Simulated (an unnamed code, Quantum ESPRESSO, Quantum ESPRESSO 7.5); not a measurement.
## Band edges of Ta2NOF MXene, 1 layer under strain

Wanted: deformation of the bands of Ta2NOF MXene, 1 layer, driven from Python.

Calculated with Quantum ESPRESSO 7.5; plane-wave DFT, PBE, GBRV ultrasoft pseudopotentials (geometry by the unnamed code with PAW datasets; geometry under PBE).

## 1. The starting structure

The cell holds 5 atoms: 1 F, 2 Ta, 1 N and 1 O. Cell: a = 3.155 Å, b = 3.155 Å, c = 19.751 Å, α = 90.0°, β = 90.0°, γ = 120.0°. It derives from Ta2NOF. Vacuum lies along c.

Coordinates:

```
CELL_PARAMETERS angstrom
3.15458 0.00000 0.00000
-1.57729 2.73195 0.00000
0.00000 0.00000 19.75096
ATOMIC_POSITIONS crystal
F 0.33333 0.66667 0.37973
Ta 0.66667 0.33333 0.43266
N 0.00000 0.00000 0.49568
Ta 0.33333 0.66667 0.55870
O 0.66667 0.33333 0.62027
```

## 2. Relaxation with the unnamed code

A relaxation in the unnamed code fixes the structure of this slab for the runs on it.

File input.yaml:

```yaml
crystal:
  lattice:
    - [3.15458, 0.0, 0.0]
    - [-1.57729, 2.7319464183, 0.0]
    - [0.0, 0.0, 19.7509642334]
  atoms:
    - { symbol: F, position: [0.3333333333, 0.6666666667, 0.3797282964] }
    - { symbol: Ta, position: [0.6666666667, 0.3333333333, 0.4326576932] }
    - { symbol: "N", position: [0.0, 0.0, 0.4956780707] }
    - { symbol: Ta, position: [0.3333333333, 0.6666666667, 0.5586984483] }
    - { symbol: O, position: [0.6666666667, 0.3333333333, 0.6202717036] }
kpoints:
  mp_grid: { grid: [12, 12, 1] }
hamiltonian:
  xc: pbe
scf:
  occupations: { method: fermi_dirac, width: 0.05 }
  convergence: { dr2_threshold: 1.0e-08 }
efield:
  axis: 3
  dipole_correction: true
  ramp_position: 0.97
  ramp_width: 0.04
relax:
  f_tol: 0.01
  cell: { fix: [c, alpha, beta] }
output:
  write_potential: true
  write_density: true
  volumetric_format: npy
```

Started as:

```bash
> dft run input.yaml --threads 2 --pin off --max-ram 4096MiB --backend cpu --events-out ev --progress --plain --runs-dir out
```

Numbers of over 12 decimals in the logs are rounded to 6 here.

Output:

```text
Warning: relax.cell: scf.convergence.dr2_threshold = 1e-8 eV is looser than the 5e-10 eV advised for a relaxation that steers and ends on the stress (1e-10 eV for each atom of the cell: 5). What an SCF threshold leaves in a stress goes as its square root, and in the free energy as the threshold itself, and one threshold admits the most on a small cell: [figures from the program's tests cut] Set scf.convergence.dr2_threshold to 5e-10 eV or tighter. The threshold is an SCF's pass mark: one that does not reach it within its budget of iterations ends unconverged, or closes short of it on a stop that the run arms, and scf.convergence.dr2_threshold's page says what that costs each kind of run
Engine: dft, aarch64-unknown-linux-gnu
Pseudopotentials: kind: paw
Pseudopotential: F, paw, valence charge 7, recommended cutoff 420 eV (normal), F.paw
Pseudopotential: Ta, paw, valence charge 13, recommended cutoff 420 eV (normal), Ta.paw
Pseudopotential: N, paw, valence charge 5, recommended cutoff 420 eV (normal), N.paw
Pseudopotential: O, paw, valence charge 6, recommended cutoff 420 eV (normal), O.paw
Functional definition: PBE
  parameter kappa = 0.804
  parameter beta = 0.066725
  exchange = pbe_x(kappa = kappa, mu = beta*pi^2/3)
  correlation = pbe_c(beta = beta)
Crystal: 5 atoms, lattice volume = 170.217 Å³
Basis set: ecut = 420 eV, 3271 PW (Γ), exchange–correlation on 48×48×270 points (8 copies of the dense FFT grid, shifted against one another)
Bands: 27, of which v1, the nominal top of the filled ones, is band 22 counted from 1 (21 counted from 0)
Symmetry: 6 space group operations
Space group: P3m1 (ITA 156), of the structure as read, at distance tolerance 5.5e-5 Å
k-points: 19 of 144 (time reversal used)
Non-local potential: F, projectors of the file, l = 0: 2, l = 1: 2, l = 2: 1
Non-local potential: Ta, projectors of the file, l = 0: 3, l = 1: 2, l = 2: 2, l = 3: 1
Non-local potential: N, projectors of the file, l = 0: 2, l = 1: 2, l = 2: 1
Non-local potential: O, projectors of the file, l = 0: 2, l = 1: 2, l = 2: 1
PAW form: soft (Blöchl's): semilocal exchange-correlation on the pseudo side does not see the compensation charge
PAW one-centre angular grid: F, 110 points (default); XC on 64 Gauss nodes
PAW one-centre angular grid: Ta, 590 points (default); XC on 64 Gauss nodes
PAW one-centre angular grid: N, 110 points (default); XC on 64 Gauss nodes
PAW one-centre angular grid: O, 110 points (default); XC on 64 Gauss nodes
Initial density: superposition of atomic densities (neutral atoms: chi_scale 0, normalization atom), corrected by the library's trained network
Initial wavefunctions: pseudopotential atomic-orbital guess
Functional: x = pbe(κ = 0.804, μ = 0.219515), c = pbe(β = 0.066725)
SCF iter   1: F=—  HF=-21626.131051 eV  |F-HF|=—  |Δ(HF+E_count)|=         —  Δρ=7.65e-3  dr2=6.09e-1  ethr=1.77e-3  p=-0.164 e·Å  D=-1.74e-1 V/Å  ΔV_dip=3.45 eV  dr2_dipole=1.04e-1  V_vac-E_F(+/−)=6.00/2.56 eV  ⟨swp⟩=8.7  Hψ=2917  notcnv=0
efield: sawtooth ramp at fractional position 0.9700 (set: `efield.ramp_position`, or a place that a band, a saddle search or an elastic batch's reference lends), width 0.0400; the density the first Hamiltonian is built on has a dipole p = -0.164 e·Å; the dipole correction subtracts the counter field D = -1.74e-1 V/Å, which shifts the + side's vacuum level by +3.45 eV against the − side's; the planar-averaged density in the ramp window peaks in size at 9.8e-5 e/Å³
preconditioner: auto → LDOS  [metal: Δε(μ)=0.105 eV  Ē_g=9.656 eV  σ=0.050 eV  W_gap=0.47  n_scr=12 (ndim 8)  ℏωp=14.5 eV  f_vac=0.635  D(μ)=2.51/eV (n_scr^D=10)  β→1.0]
SCF iter   2: F=—  HF=-21626.103686 eV  |F-HF|=—  |Δ(HF+E_count)|=   2.74e-2  Δρ=5.50e-3  dr2=2.04e-1  ethr=1.38e-3  p=-0.136 e·Å  D=-1.44e-1 V/Å  ΔV_dip=2.85 eV  dr2_dipole=5.48e-2  V_vac-E_F(+/−)=5.39/2.54 eV  ⟨swp⟩=2.5  Hψ=790  notcnv=0
SCF iter   3: F=—  HF=-21626.091458 eV  |F-HF|=—  |Δ(HF+E_count)|=   1.22e-2  Δρ=6.01e-4  dr2=1.50e-3  ethr=4.64e-4  p=-0.148 e·Å  D=-1.57e-1 V/Å  ΔV_dip=3.11 eV  dr2_dipole=2.12e-4  V_vac-E_F(+/−)=5.62/2.51 eV  ⟨swp⟩=2.1  Hψ=646  notcnv=0
SCF iter   4: F=—  HF=-21626.092368 eV  |F-HF|=—  |Δ(HF+E_count)|=   9.10e-4  Δρ=3.92e-4  dr2=6.99e-4  ethr=3.41e-6  p=-0.153 e·Å  D=-1.63e-1 V/Å  ΔV_dip=3.21 eV  dr2_dipole=9.18e-6  V_vac-E_F(+/−)=5.65/2.44 eV  ⟨swp⟩=3.3  Hψ=1270  notcnv=0
SCF iter   5: F=—  HF=-21626.092322 eV  |F-HF|=—  |Δ(HF+E_count)|=   4.57e-5  Δρ=2.82e-4  dr2=2.05e-4  ethr=1.59e-6  p=-0.154 e·Å  D=-1.63e-1 V/Å  ΔV_dip=3.23 eV  dr2_dipole=3.56e-5  V_vac-E_F(+/−)=5.63/2.40 eV  ⟨swp⟩=2.2  Hψ=823  notcnv=0
SCF iter   6: F=—  HF=-21626.092289 eV  |F-HF|=—  |Δ(HF+E_count)|=   3.32e-5  Δρ=7.51e-5  dr2=1.67e-5  ethr=4.67e-7  p=-0.155 e·Å  D=-1.65e-1 V/Å  ΔV_dip=3.26 eV  dr2_dipole=8.29e-6  V_vac-E_F(+/−)=5.63/2.37 eV  ⟨swp⟩=2.3  Hψ=761  notcnv=0
SCF iter   7: F=—  HF=-21626.092281 eV  |F-HF|=—  |Δ(HF+E_count)|=   8.53e-6  Δρ=5.54e-5  dr2=4.33e-6  ethr=3.79e-8  p=-0.156 e·Å  D=-1.66e-1 V/Å  ΔV_dip=3.28 eV  dr2_dipole=5.36e-9  V_vac-E_F(+/−)=5.64/2.36 eV  ⟨swp⟩=2.5  Hψ=994  notcnv=0
SCF iter   8: F=—  HF=-21626.092218 eV  |F-HF|=—  |Δ(HF+E_count)|=   6.27e-5  Δρ=1.36e-5  dr2=4.72e-7  ethr=9.85e-9  p=-0.156 e·Å  D=-1.66e-1 V/Å  ΔV_dip=3.28 eV  dr2_dipole=5.60e-8  V_vac-E_F(+/−)=5.64/2.36 eV  ⟨swp⟩=3.1  Hψ=1006  notcnv=0
SCF iter   9: F=—  HF=-21626.092218 eV  |F-HF|=—  |Δ(HF+E_count)|=   4.76e-8  Δρ=4.00e-6  dr2=5.66e-8  ethr=1.07e-9  p=-0.156 e·Å  D=-1.66e-1 V/Å  ΔV_dip=3.28 eV  dr2_dipole=1.41e-9  V_vac-E_F(+/−)=5.64/2.36 eV  ⟨swp⟩=2.2  Hψ=785  notcnv=0
SCF iter  10: F=—  HF=-21626.092218 eV  |F-HF|=—  |Δ(HF+E_count)|=   3.58e-8  Δρ=2.23e-6  dr2=1.30e-8  ethr=2.27e-11  p=-0.156 e·Å  D=-1.66e-1 V/Å  ΔV_dip=3.28 eV  dr2_dipole=1.46e-9  V_vac-E_F(+/−)=5.64/2.36 eV  ⟨swp⟩=11.7  Hψ=4259  notcnv=0
SCF iter  11: F=-21626.092218 eV  HF=-21626.092218 eV  |F-HF|=1.06e-10  |Δ(HF+E_count)|=   1.36e-9  Δρ=6.07e-7  dr2=6.92e-10  ethr=2.27e-11  p=-0.156 e·Å  D=-1.66e-1 V/Å  ΔV_dip=3.28 eV  dr2_dipole=1.38e-13  V_vac-E_F(+/−)=5.64/2.36 eV  ⟨swp⟩=10.7  Hψ=3840  notcnv=0
SCF 1 converged in 11 iterations: F = -21626.092218 eV  dr2 = 6.92e-10
  greatest PAW one-centre occupation: 0.999 electrons in one spin orbital (limit 2), on the Ta atom at site 3 (counted from 0), in its partial waves of l = 0
[...]
SCF 3 converged in 9 iterations: F = -21627.457049 eV  dr2 = 1.58e-9
relax step   3: F+E_penalty+E_count = -21627.45704907 eV  Δ(F+E_penalty+E_count) = -1.197e-1 eV  max|allowed force component| = 4.792e-1 eV/Å  Δτ_max = 0.0825 Å  P = +0.924 GPa  Ω = 170.075 Å³  energy of the carried Pulay correction = +1.857e-4 eV  fix = [c, alpha, beta]  reactions: c +0.867 GPa  (9 SCF iters, accepted)
[...]
relax step   4: F+E_penalty+E_count = -21627.46258913 eV  Δ(F+E_penalty+E_count) = -5.540e-3 eV  max|allowed force component| = 1.891e-1 eV/Å  Δτ_max = 0.0149 Å  P = -0.313 GPa  Ω = 171.645 Å³  energy of the carried Pulay correction = -1.870e-3 eV  fix = [c, alpha, beta]  reactions: c -0.351 GPa  (8 SCF iters, accepted)
[...]
relax step   5: F+E_penalty+E_count = -21627.46415710 eV  Δ(F+E_penalty+E_count) = -1.568e-3 eV  max|allowed force component| = 7.163e-2 eV/Å  Δτ_max = 0.0055 Å  P = -0.047 GPa  Ω = 171.432 Å³  energy of the carried Pulay correction = -1.593e-3 eV  fix = [c, alpha, beta]  reactions: c -0.035 GPa  (7 SCF iters, accepted)
[...]
relax step   6: F+E_penalty+E_count = -21627.46445675 eV  Δ(F+E_penalty+E_count) = -2.996e-4 eV  max|allowed force component| = 5.946e-3 eV/Å  Δτ_max = 0.0051 Å  P = +0.003 GPa  Ω = 171.369 Å³  energy of the carried Pulay correction = -1.510e-3 eV  fix = [c, alpha, beta]  reactions: c -0.016 GPa  (6 SCF iters, accepted)
Initial wavefunctions: pseudopotential atomic-orbital guess (no wavefunctions were taken with the density)
iter 1 solved again at ethr=2.14e-7 eV; its pass at ethr=3.10e-3 eV (dr2=9.44e-5 eV) is discarded
SCF iter   1: F=—  HF=-21627.465626 eV  |F-HF|=—  |Δ(HF+E_count)|=         —  Δρ=5.69e-5  dr2=4.11e-7  ethr=2.14e-7  p=-0.050 e·Å  D=-5.31e-2 V/Å  ΔV_dip=1.05 eV  dr2_dipole=7.47e-11  V_vac-E_F(+/−)=5.03/3.98 eV  ⟨swp⟩=4.7  Hψ=4583  notcnv=0
efield: sawtooth ramp at fractional position 0.9700 (set: `efield.ramp_position`, or a place that a band, a saddle search or an elastic batch's reference lends), width 0.0400; the density the first Hamiltonian is built on has a dipole p = -0.050 e·Å; the dipole correction subtracts the counter field D = -5.31e-2 V/Å, which shifts the + side's vacuum level by +1.05 eV against the − side's; the planar-averaged density in the ramp window peaks in size at 1.7e-6 e/Å³
preconditioner: auto → LDOS  [metal: Δε(μ)=0.129 eV  Ē_g=9.839 eV  σ=0.050 eV  W_gap=0.44  n_scr=12 (ndim 8)  ℏωp=14.5 eV  f_vac=0.643  D(μ)=1.30/eV (n_scr^D=6)  β→1.0]
SCF iter   2: F=—  HF=-21627.465981 eV  |F-HF|=—  |Δ(HF+E_count)|=   3.55e-4  Δρ=2.12e-5  dr2=5.33e-7  ethr=9.34e-10  p=-0.050 e·Å  D=-5.31e-2 V/Å  ΔV_dip=1.05 eV  dr2_dipole=9.40e-9  V_vac-E_F(+/−)=5.03/3.98 eV  ⟨swp⟩=3.5  Hψ=1249  notcnv=0
SCF iter   3: F=—  HF=-21627.465972 eV  |F-HF|=—  |Δ(HF+E_count)|=   8.65e-6  Δρ=9.58e-6  dr2=1.84e-7  ethr=9.34e-10  p=-0.050 e·Å  D=-5.31e-2 V/Å  ΔV_dip=1.05 eV  dr2_dipole=2.27e-8  V_vac-E_F(+/−)=5.03/3.98 eV  ⟨swp⟩=2.5  Hψ=798  notcnv=0
SCF iter   4: F=-21627.465981 eV  HF=-21627.465979 eV  |F-HF|=1.77e-6  |Δ(HF+E_count)|=   6.79e-6  Δρ=2.60e-6  dr2=8.47e-9  ethr=2.27e-11  p=-0.050 e·Å  D=-5.31e-2 V/Å  ΔV_dip=1.05 eV  dr2_dipole=1.34e-10  V_vac-E_F(+/−)=5.03/3.98 eV  ⟨swp⟩=12.6  Hψ=4762  notcnv=0
SCF 7 converged in 4 iterations: F = -21627.465981 eV  dr2 = 8.47e-9
relax step   7: F+E_penalty+E_count = -21627.46598078 eV  Δ(F+E_penalty+E_count) = -1.524e-3 eV  max|allowed force component| = 6.085e-3 eV/Å  Δτ_max = 0.0000 Å  P = +0.023 GPa  Ω = 171.369 Å³  fix = [c, alpha, beta]  reactions: c -0.001 GPa  stress off target by 3.42e-2 GPa on what of the cell is left free  SCF on the basis re-selected at this cell (its energy is not comparable with the rows above)  (4 SCF iters)
basis re-selected at this cell: Δ(F+E_penalty+E_count) = -1.524e-3 eV, ΔP = +0.020 GPa vs the last step (what re-selecting the basis moved, of the pressure what is left beyond the Pulay correction that the steps carried, after the strain that the cell walked since its last selection, with what the two solves' SCF thresholds leave and, on support functions, any second-order correction that the steps lacked; it is no m [...]
WARN: The output density's exchange-correlation potential varies sharply where the density is thin. Do not read a vacuum level from v_tot or v_xc, or from such a field of the output density. On a cell that repeats whose density bears no net charge and no dipole along the vacuum's axis use v_es (v_loc + v_h of the components); under efield.dipole_correction with no amplitude use v_es + v_field, which holds any externa [...]
SCF converged after 4 iterations
Free energy (F): -21627.465981 eV
Harris-Foulkes:  -21627.465979 eV  (|F-HF|=1.77e-6)
Internal energy: -21627.455913 eV  (E = F + TS)
E sigma→0 (E₀):  -21627.460947 eV
Entropy (-TS):   -0.010068 eV (-2.014 meV/atom)
Fermi energy:    2.534096 eV
Dipole field:    D = -0.053091 V/Å  (p = -0.050280 e·Å, saw-weighted, corrected)
Work function:   Φ+ = 5.0273 eV   Φ− = 3.9787 eV
Levels:          The Fermi level and band energies are counted from a zero that moves with the ramp; work functions are not
--- Per-component energies (eV) ---
  E_band       = -854.865905
  E_kinetic    = 1249.532280
  E_local      = -36179.376673  (includes V_loc(G=0)·N_el)
  E_nonlocal   = 196.308077
  E_hartree    = 17454.234731
  E_xc         = -651.731922
  E_vxc        = -682.507087  (∫ρ·V_xc dr)
  E_paw        = -17279.624889  (= ΣΔE_a)
  E_vpaw       = -347.572057  (= ΣTr[D̂ρ^β])
  E_aug_tail   = 0.004971  (compensation charges beyond the density's cutoff)
  E_efield     = 0.001335  (sawtooth field / dipole correction)
  E_vefield    = 0.281970  (∫n·V_field dr)
  E_ewald      = 13583.196177
  E_smearing   = -0.010068  (= −TS)
  E_closure    = 0.000000  (closes the sum)
  Σ components = -21627.465981   (vs F -21627.465981, Δ=0.00e0)
--- Forces (eV/Å), atoms counted from 1 ---
  atom   1  F      0.00000000     0.00000000    -0.00253194
  atom   2  Ta     0.00000000    -0.00000000     0.00246390
  atom   3  N      0.00000000     0.00000000     0.00437448
  atom   4  Ta     0.00000000    -0.00000000    -0.00608242
  atom   5  O      0.00000000    -0.00000000     0.00179047
  max |Σ_I F_I| component: 1.45e-5 eV/Å
--- Stress (GPa, compression-positive) ---
        0.034219       0.000000       0.000000
        0.000000       0.034219       0.000000
        0.000000       0.000000      -0.000686
  P = ⅓ Tr σ = 0.0226 GPa (0.226 kbar)
--- Band table (eV; the first three rows and the last of 19) ---
  k-point 0: bands = [... 18 lower, -2.4251, -2.3378, 1.0065, 1.0065, 2.0319, 3.5074, 3.6876, 4.1119, ... 1 higher]
  k-point 1: bands = [... 18 lower, -2.4944, -2.1377, 0.8418, 1.1514, 2.0977, 3.5480, 3.7477, 4.2578, ... 1 higher]
  k-point 2: bands = [... 18 lower, -2.6303, -2.0293, 0.4920, 1.5710, 2.0869, 3.6360, 4.1218, 4.5511, ... 1 higher]
  k-point 18: bands = [... 18 lower, -2.6526, -2.4303, 1.5115, 1.8385, 2.2342, 4.4082, 4.6648, 5.4430, ... 1 higher]
--- Relaxed structure (6 steps of the walk, 6 accepted, 1 SCFs on fresh bases) ---
  F+E_penalty+E_count = -21627.46598078 eV   max|allowed force component| = 6.085e-3 eV/Å   (the final SCF, on the basis selected at the relaxed cell)
  cell:  # Å, volume = 171.3689 Å³
    - [3.165239, 0, 0]
    - [-1.582619, 2.741177, 0]
    - [0, 0, 19.7509642334]
  atoms:
    - { symbol: F, position: [0.333333, 0.666667, 0.372904] }
    - { symbol: Ta, position: [0.666667, 0.333333, 0.444961] }
    - { symbol: N, position: [9.404272002423374e-19, 0, 0.497707] }
    - { symbol: Ta, position: [0.333333, 0.666667, 0.559175] }
    - { symbol: O, position: [0.666667, 0.333333, 0.612286] }
```

Run time: 55 s. Hardware: 2 threads of Arm Neoverse N1, shared host; peak memory 0.45 GiB.

Relaxation path:

```
step  energy less that of the first step (eV)  largest force component (eV/Å)  pressure (GPa)  volume (Å³)
   1                                   0.0000                          6.6075           -1.12       170.22
   2                                  -1.2451                          1.8832            0.48       170.62
   3                                  -1.3648                          0.4792            0.92       170.08
   4                                  -1.3704                          0.1891           -0.31       171.65
   5                                  -1.3719                          0.0716           -0.05       171.43
   6                                  -1.3722                          0.0059            0.00       171.37
  7*                                  -1.3738                          0.0061            0.02       171.37
```

Relaxation steps marked * repeat the geometry before them on a plane-wave basis chosen anew for their cell, so energy and pressure can jump there.

Forces are held to the 6 operations that the run works with; a distortion that breaks them can't arise in this run.

```
cell as run  before  after  change
      a (Å)   3.155  3.165  +0.3 %
      b (Å)   3.155  3.165  +0.3 %
```

The atoms that moved most (Å, along periodic axes as changes of fractional coordinates times the final cell, across vacuum about the mean position):

```
atom     dx     dy      dz  length
 Ta2  0.000  0.000   0.243   0.243
  O5  0.000  0.000  -0.158   0.158
  F1  0.000  0.000  -0.135   0.135
  N3  0.000  0.000   0.040   0.040
 Ta4  0.000  0.000   0.009   0.009
```

The relaxed structure:

```xyz
5
Lattice="3.1652 0.0000 0.0000 -1.5826 2.7412 0.0000 0.0000 0.0000 19.7510" Properties=species:S:1:pos:R:3
F     0.0000    1.8275    7.3652
Ta    1.5826    0.9137    8.7884
N     0.0000    0.0000    9.8302
Ta    0.0000    1.8275   11.0442
O     1.5826    0.9137   12.0932
```

Numbers from this step:

- free energy: -21627.4660 eV
- energy at zero smearing: -21627.4609 eV
- smearing term TS: 0.01007 eV
- Fermi energy: 2.534 eV
- symmetry operations: 6
- work function of the upper face: 5.027 eV
- work function of the lower face: 3.979 eV
- dipole along the normal: -0.05028 e·Å

[end of part 1 of 2]

[Logs are printed without paths, hosts, clocks, repeated set-up lines and the standing remarks that a program may print on its own settings, such as how far it seeks lower states.]

[Hosts, paths, dates, database ids (printed as entryN), source tags and the programs' standing remarks are cut or masked in the printed files.]

[Maps of the electrostatic potential energy from the unnamed code leave out the sawtooth potential of an applied field or a dipole correction, so their vacuum need not be flat; planar profiles and work functions include it.]
